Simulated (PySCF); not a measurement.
Gas-phase reaction: 2 GaCl2NH2 ⇌ 2 GaHCl2 + N2H2

Energies from PySCF, thermal terms from the rigid-rotor harmonic-oscillator model, ideal gas at 1 bar. † marks an energy on the PBE0/def2-TZVP geometry and frequencies; other levels use their own. MP2 freezes the core. 6-31G* has spherical d functions here. All species are closed-shell singlets. Ga: all electrons, no relativistic terms. GaCl2NH2, GaHCl2: computed as isolated molecules; such fragments, hydroxides, amides, oligomers or adducts are transient or little studied in the gas. MP2 isn't extrapolated to the basis-set limit. Warning, point group unlike the PBE0 one: GaCl2NH2 (PBE/def2-SVP).

ωB97M-V/def2-TZVP† gives ΔH°(298 K) = 342 kJ.

What do PBE/def2-SVP, HF/6-31G*, MP2/def2-SVP† give?

PBE/def2-SVP: 315 kJ; HF/6-31G*: 296 kJ; MP2/def2-SVP†: 355 kJ. For scale, ΔH°(298 K) is 342 kJ at this level, 344 kJ at ωB97X-V/def2-TZVP†, and runs from 295 to 383 kJ over the 20 levels computed.
